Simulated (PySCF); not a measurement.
Gas-phase reaction: 4 Si + 5 H2 + C4H10 (isobutane) ⇌ 4 CH3SiH2

Computed with PySCF and rigid-rotor harmonic-oscillator thermochemistry at 1 bar. † marks an energy on the PBE0/def2-TZVP geometry and frequencies. Open shells (unrestricted): Si (multiplicity 3), CH3SiH2 (multiplicity 2); the rest are closed-shell singlets. Spin-orbit splitting is ignored; it lowers the true energy and changes the entropy of Si. B3LYP is the form with VWN-RPA correlation. CH3SiH2: computed as isolated molecules; such fragments, hydroxides, amides, oligomers or adducts are transient or little studied in the gas.

```json
[
 {"level": "B3LYP/def2-TZVP†", "ΔH°(298 K), kJ": "?"},
 {"level": "BLYP/def2-TZVP†", "ΔH°(298 K), kJ": "-1071"},
 {"level": "PBE/def2-TZVP†", "ΔH°(298 K), kJ": "-1164"},
 {"level": "PBE0/def2-SVP†", "ΔH°(298 K), kJ": "?"},
 {"level": "LDA/def2-TZVP†", "ΔH°(298 K), kJ": "-1348"},
 {"level": "ωB97M-V/def2-TZVP†", "ΔH°(298 K), kJ": "?"}
]
```

Question: Complete the blanks.

Answer: 
- B3LYP/def2-TZVP†, ΔH°(298 K), kJ: -1113
- PBE0/def2-SVP†, ΔH°(298 K), kJ: -1181
- ωB97M-V/def2-TZVP†, ΔH°(298 K), kJ: -1134
